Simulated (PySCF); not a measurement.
Gas-phase reaction: Ga₂H₆ + GaCl₃ → 3 GaH₂Cl

Energies from PySCF, thermal terms from the rigid-rotor harmonic-oscillator model, ideal gas at 1 bar. † marks an energy on the PBE0/def2-TZVP geometry and frequencies; other levels use their own. 6-31G* has spherical d functions here. All species are closed-shell singlets. B3LYP is the form with VWN-RPA correlation. Ga: all electrons, no relativistic terms. Ga₂H₆, GaH₂Cl: computed as isolated molecules; such fragments, hydroxides, amides, oligomers or adducts are transient or little studied in the gas. The harmonic model lacks anharmonicity and excited electronic states, which grow with temperature; levels with a mode under 35 cm⁻¹ are left out.

```json
[
 {"level": "B3LYP/6-31G*", "ΔE electronic, kJ": "43", "ΔH°(298 K), kJ": "36", "ΔS°(298 K), J/K": "169", "ΔG°(800 K), kJ": "-97"},
 {"level": "B3LYP/def2-TZVP†", "ΔE electronic, kJ": "50", "ΔH°(298 K), kJ": "42", "ΔS°(298 K), J/K": "171", "ΔG°(800 K), kJ": "-92"},
 {"level": "BLYP/def2-TZVP†", "ΔE electronic, kJ": "42", "ΔH°(298 K), kJ": "34", "ΔS°(298 K), J/K": "171", "ΔG°(800 K), kJ": "-101"},
 {"level": "HF/def2-TZVP†", "ΔE electronic, kJ": "28", "ΔH°(298 K), kJ": "20", "ΔS°(298 K), J/K": "171", "ΔG°(800 K), kJ": "-114"},
 {"level": "M06-2X/def2-TZVP†", "ΔE electronic, kJ": "82", "ΔH°(298 K), kJ": "73", "ΔS°(298 K), J/K": "171", "ΔG°(800 K), kJ": "-61"},
 {"level": "PBE0/def2-TZVP", "ΔE electronic, kJ": "76", "ΔH°(298 K), kJ": "68", "ΔS°(298 K), J/K": "171", "ΔG°(800 K), kJ": "-66"},
 {"level": "r2SCAN/def2-TZVP†", "ΔE electronic, kJ": "88", "ΔH°(298 K), kJ": "80", "ΔS°(298 K), J/K": "171", "ΔG°(800 K), kJ": "-54"},
 {"level": "LDA/def2-TZVP†", "ΔE electronic, kJ": "120", "ΔH°(298 K), kJ": "112", "ΔS°(298 K), J/K": "171", "ΔG°(800 K), kJ": "-23"},
 {"level": "ωB97M-V/def2-TZVP†", "ΔE electronic, kJ": "72", "ΔH°(298 K), kJ": "64", "ΔS°(298 K), J/K": "171", "ΔG°(800 K), kJ": "-71"},
 {"level": "ωB97X-V/def2-TZVP†", "ΔE electronic, kJ": "74", "ΔH°(298 K), kJ": "65", "ΔS°(298 K), J/K": "171", "ΔG°(800 K), kJ": "-69"}
]
```
ΔH° is lowest at HF/def2-TZVP† and highest at LDA/def2-TZVP†. No reference value is set beside these.
